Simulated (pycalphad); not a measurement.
Effect of Cu content in Al-Li-Cu

All values are pycalphad results on the COST 507 light-alloy database (1999) (1 atm), not direct measurements. The data set is of 1999 and partly superseded. Phase fractions are per mole of atoms. Kinetics are ignored, which matters at the lower temperatures.

| alloy | liquidus (K) | first solid | solidus (K) | phases at 500 K |
|---|---|---|---|---|
| Al-2.83Li-0.15Cu (at.%) | 933 | FCC_A1 | 922 | FCC_A1 0.99, ALCULI_T2 0.01 |
| Al-2.83Li-0.62Cu (at.%) | 930 | FCC_A1 | 885 | FCC_A1 0.95, ALCULI_T2 0.05, ALCULI_T1 under 0.01 |
| Al-2.83Li-1.24Cu (at.%) | … | FCC_A1 | … | … |
| Al-2.83Li-1.86Cu (at.%) | 923 | FCC_A1 | 821 | FCC_A1 0.93, ALCULI_T1 0.07 |
| Al-2.83Li-2.48Cu (at.%) | 919 | FCC_A1 | 808 | FCC_A1 0.90, ALCULI_T1 0.09, ALCULI_TB 0.01 |

Problem. Fill in the missing entries.

Solution. 
- Al-2.83Li-1.24Cu (at.%), liquidus (K): 926
- Al-2.83Li-1.24Cu (at.%), solidus (K): 848
- Al-2.83Li-1.24Cu (at.%), phases at 500 K: FCC_A1 0.94, ALCULI_T1 0.04, ALCULI_T2 0.02

Database names, with the compositions (at.%) that they take in these runs: ALCULI_T1: Al 50 Li 25 Cu 25; ALCULI_T2: Al 57 Li 32 Cu 11; ALCULI_TB: Al 60 Cu 32 Li 8. FCC_A1 is fcc.
